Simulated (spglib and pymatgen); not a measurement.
Space group P-1 (No. 2); a = 6.4802 Å, b = 7.5973 Å, c = 10.5440 Å, α = 75.58°, β = 79.02°, γ = 88.15°

| atom | site | symmetry | x | y | z |
|---|---|---|---|---|---|
| H | 2i | 1 | 0.5380 | 0.1656 | 0.7003 |
| H | 2i | 1 | 0.1512 | 0.7433 | 0.3226 |
| Pb | 2i | 1 | 0.2273 | 0.6179 | 0.0253 |
| Pb | 2i | 1 | 0.2411 | 0.1180 | 0.0053 |
| Pb | 2i | 1 | 0.2169 | 0.4809 | 0.6796 |
| Pb | 2i | 1 | 0.1793 | 0.0045 | 0.6805 |
| S | 2i | 1 | 0.2980 | 0.2375 | 0.3257 |
| O | 2i | 1 | 0.4005 | 0.2051 | 0.7404 |
| O | 2i | 1 | 0.1377 | 0.4129 | 0.9067 |
| O | 2i | 1 | 0.0477 | 0.7596 | 0.2641 |
| O | 2i | 1 | 0.8846 | 0.1020 | 0.0876 |
| O | 2i | 1 | 0.1354 | 0.3010 | 0.2384 |
| O | 2i | 1 | 0.5125 | 0.2947 | 0.2431 |
| O | 2i | 1 | 0.2567 | 0.3212 | 0.4407 |
| O | 2i | 1 | 0.2840 | 0.0345 | 0.3718 |

Compute the powder pattern for Cu Kα radiation (λ = 1.54184 Å).

Simulated powder pattern, Cu Kα, λ = 1.54184 Å (kinematic, ideal powder, no thermal factors, no anomalous dispersion; the 30 strongest lines at most, above 1 %, up to 2θ = 90°):

```json
[
 {"2θ (°)": "8.82", "d (Å)": "10.029", "I/Imax (%)": "78", "hkl": "(001)"},
 {"2θ (°)": "13.92", "d (Å)": "6.361", "I/Imax (%)": "20", "hkl": "(100)"},
 {"2θ (°)": "15.02", "d (Å)": "5.898", "I/Imax (%)": "43", "hkl": "(101)"},
 {"2θ (°)": "17.87", "d (Å)": "4.965", "I/Imax (%)": "23", "hkl": "(-1 0 1)"},
 {"2θ (°)": "20.38", "d (Å)": "4.357", "I/Imax (%)": "27", "hkl": "(102)"},
 {"2θ (°)": "24.20", "d (Å)": "3.678", "I/Imax (%)": "24", "hkl": "(020)"},
 {"2θ (°)": "24.59", "d (Å)": "3.620", "I/Imax (%)": "13", "hkl": "(-1 0 2)"},
 {"2θ (°)": "26.67", "d (Å)": "3.343", "I/Imax (%)": "100", "hkl": "(003)"},
 {"2θ (°)": "27.82", "d (Å)": "3.207", "I/Imax (%)": "32", "hkl": "(1 -2 0)+(0 -2 1)"},
 {"2θ (°)": "28.06", "d (Å)": "3.180", "I/Imax (%)": "72", "hkl": "(200)"},
 {"2θ (°)": "28.38", "d (Å)": "3.145", "I/Imax (%)": "84", "hkl": "(122)"},
 {"2θ (°)": "30.27", "d (Å)": "2.953", "I/Imax (%)": "62", "hkl": "(1 -2 1)"},
 {"2θ (°)": "30.31", "d (Å)": "2.949", "I/Imax (%)": "19", "hkl": "(202)"},
 {"2θ (°)": "31.06", "d (Å)": "2.879", "I/Imax (%)": "18", "hkl": "(-2 0 1)"},
 {"2θ (°)": "31.24", "d (Å)": "2.863", "I/Imax (%)": "36", "hkl": "(-1 2 2)"},
 {"2θ (°)": "32.18", "d (Å)": "2.781", "I/Imax (%)": "58", "hkl": "(1 2 -1)"},
 {"2θ (°)": "35.09", "d (Å)": "2.557", "I/Imax (%)": "38", "hkl": "(203)"},
 {"2θ (°)": "35.94", "d (Å)": "2.498", "I/Imax (%)": "13", "hkl": "(221)+(104)"},
 {"2θ (°)": "36.41", "d (Å)": "2.468", "I/Imax (%)": "22", "hkl": "(-1 2 3)"},
 {"2θ (°)": "40.72", "d (Å)": "2.216", "I/Imax (%)": "15", "hkl": "(0 -2 3)+(214)"},
 {"2θ (°)": "42.78", "d (Å)": "2.114", "I/Imax (%)": "21", "hkl": "(-2 0 3)"},
 {"2θ (°)": "45.53", "d (Å)": "1.992", "I/Imax (%)": "21", "hkl": "(125)"},
 {"2θ (°)": "47.96", "d (Å)": "1.897", "I/Imax (%)": "21", "hkl": "(322)"},
 {"2θ (°)": "48.03", "d (Å)": "1.894", "I/Imax (%)": "17", "hkl": "(041)"},
 {"2θ (°)": "48.30", "d (Å)": "1.884", "I/Imax (%)": "13", "hkl": "(042)"},
 {"2θ (°)": "48.73", "d (Å)": "1.869", "I/Imax (%)": "18", "hkl": "(1 -2 4)"},
 {"2θ (°)": "49.26", "d (Å)": "1.850", "I/Imax (%)": "14", "hkl": "(3 -2 0)"},
 {"2θ (°)": "53.12", "d (Å)": "1.724", "I/Imax (%)": "13", "hkl": "(1 2 -4)"},
 {"2θ (°)": "56.03", "d (Å)": "1.641", "I/Imax (%)": "12", "hkl": "(241)"},
 {"2θ (°)": "59.48", "d (Å)": "1.554", "I/Imax (%)": "14", "hkl": "(2 -4 1)+(403)"}
]
```

Coordinates from mp-697676 of the Materials Project (computed, not measured). (spglib and pymatgen; tolerance 0.01 Å.)
